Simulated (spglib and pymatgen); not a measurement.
## Yb₁₉Mg₈ in Im-3

Space group Im-3 (No. 204); a = b = c = 12.391 Å, α = β = γ = 90.00°

| atom | site | symmetry | x | y | z |
|---|---|---|---|---|---|
| Yb | 24g | m.. | 0.0000 | 0.3349 | 0.3073 |
| Yb | 12d | mm2.. | 0.0000 | 0.0000 | 0.3198 |
| Yb | 2a | m-3. | 0.0000 | 0.0000 | 0.0000 |
| Mg | 16f | .3. | 0.1669 | 0.1669 | 0.1669 |

Can this crystal be polar, piezoelectric or chiral, and how many independent tensor components has it?


| Quantity | Result |
|---|---|
| Point group | m-3 |
| Centre of inversion | yes |
| Chiral (Sohncke) group | no |
| Spontaneous polarisation | forbidden |
| Dielectric tensor | 1 independent; non-zero ε11, ε22, ε33 |
| Piezoelectric tensor | all zero |
| Elastic tensor | 3 independent; non-zero C11, C12, C13, C22, C23, C33, C44, C55, C66 |

(Cartesian frame: a along x, b in the xy plane; Voigt indices.)

Coordinates from mp-1193911 of the Materials Project (computed, not measured). (spglib and pymatgen; tolerance 0.01 Å.)
